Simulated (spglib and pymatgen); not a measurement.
```cif
data_Er4Ge4Zn4
_chemical_formula_sum 'Er4 Zn4 Ge4'
_space_group_name_H-M_alt 'P63/mmc'
_space_group_IT_number 194
_space_group_name_Hall '-P 6c 2c'
_cell_length_a 4.16367
_cell_length_b 4.16367
_cell_length_c 15.56095
_cell_angle_alpha 90.000
_cell_angle_beta 90.000
_cell_angle_gamma 120.000
loop_
_atom_site_label
_atom_site_type_symbol
_atom_site_symmetry_multiplicity
_atom_site_Wyckoff_symbol
_atom_site_fract_x
_atom_site_fract_y
_atom_site_fract_z
_atom_site_occupancy
Er1 Er 2 b 0.00000 0.00000 0.25000 1
Er2 Er 2 a 0.00000 0.00000 0.00000 1
Zn1 Zn 4 f 0.33333 0.66667 0.14839 1
Ge1 Ge 4 f 0.66667 0.33333 0.11368 1
```

Task: Do the factor-group analysis of the Γ-point phonons.

Result: Point group 6/mmm, 12 atoms in the primitive cell, 36 modes. Γ = 2A1g + 3B1g + 2E1g + 3E2g + 4A2u + 3B2u + 4E1u + 3E2u. Acoustic: A2u + E1u. IR active: 3A2u + 3E1u. Raman active: 2A1g + 2E1g + 3E2g. Silent: 3B1g + 3B2u + 3E2u. (Labels as in phonopy's character tables, standard setting.)

Task: State what symmetry allows for the dielectric, piezoelectric and elastic tensors.

Result: 
- Point group = 6/mmm
- Centre of inversion = yes
- Chiral (Sohncke) group = no
- Spontaneous polarisation = forbidden
- Dielectric tensor = 2 independent; non-zero ε11, ε22, ε33
- Piezoelectric tensor = all zero
- Elastic tensor = 5 independent; non-zero C11, C12, C13, C22, C23, C33, C44, C55, C66

(Cartesian frame: a along x, b in the xy plane; Voigt indices.)

Coordinates from mp-1212934 of the Materials Project (computed, not measured). By spglib and pymatgen, symprec 0.01 Å.
